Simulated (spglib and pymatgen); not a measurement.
Simulated powder pattern, Co Kα, λ = 1.79026 Å (kinematic, ideal powder, no thermal factors, no anomalous dispersion; the 14 strongest lines at most, above 1 %, up to 2θ = 90°):

| 2θ (°) | I/Imax (%) |
|---|---|
| 26.68 | 5.6 |
| 31.40 | 2.2 |
| 42.80 | 13 |
| 47.12 | 19 |
| 50.17 | 100 |
| 54.97 | 34 |
| 57.72 | 32 |
| 58.62 | 16 |
| 65.53 | 15 |
| 72.08 | 1.9 |
| 81.49 | 5.2 |
| 84.57 | 3.6 |
| 87.63 | 20 |
| 89.92 | 13 |

To which candidate does the pattern belong?
A. Zr2Ni12P7, P-6 (No. 174), a = b = 8.9342 Å, c = 3.5673 Å, α = β = 90.00°, γ = 120.00°
B. Mn3(Ni10P3)2, Fm-3m (No. 225), a = b = c = 10.9711 Å, α = β = γ = 90.00°
C. Sc2Mn12P7, P-6 (No. 174), a = b = 9.3264 Å, c = 3.4292 Å, α = β = 90.00°, γ = 120.00°

B, Mn3(Ni10P3)2, Fm-3m (No. 225), a = b = c = 10.9711 Å, α = β = γ = 90.00°

Other candidates: Sc2Mn12P7, DFT-relaxed, Materials Project mp-1190950; Zr2Ni12P7, DFT-relaxed, Materials Project mp-18648.

Coordinates from mp-21642 of the Materials Project (computed, not measured). Analysis: spglib and pymatgen, 0.01 Å.
